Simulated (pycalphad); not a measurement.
Source of the numbers: pycalphad with the COST 507 light-alloy database (1999); pressure 1 atm. The database dates from 1999; later assessments differ in places, in temperatures and in the compounds included. The system is extrapolated from its subsystems; higher-order compounds may be missing. Amounts are mole fractions of atoms.

Question: Give the equilibrium state of Al-15.6Mg-7.8Fe (at.%) at 650 K.

Answer: fcc, fraction 0.383, with 11.7 Mg, <0.01 Fe at.%; AL13FE4, fraction 0.331, with no Mg, 23.6 Fe at.%; ALMG_BETA, fraction 0.287, with 38.9 Mg, no Fe at.%.

Question: Give the equilibrium state of Al-15.6Mg-7.8Fe (at.%) at 770 K.

Answer: liquid, fraction 0.423, with 29.9 Mg, <0.01 Fe at.%; AL13FE4, fraction 0.330, with no Mg, 23.6 Fe at.%; fcc, fraction 0.247, with 11.9 Mg, <0.01 Fe at.%.

Database names, with the compositions (at.%) that they take in these runs: AL13FE4: Al 76 Fe 24; ALMG_BETA: Al 61 Mg 39. An entry "none" or "no" means that the model of the phase leaves that element out.
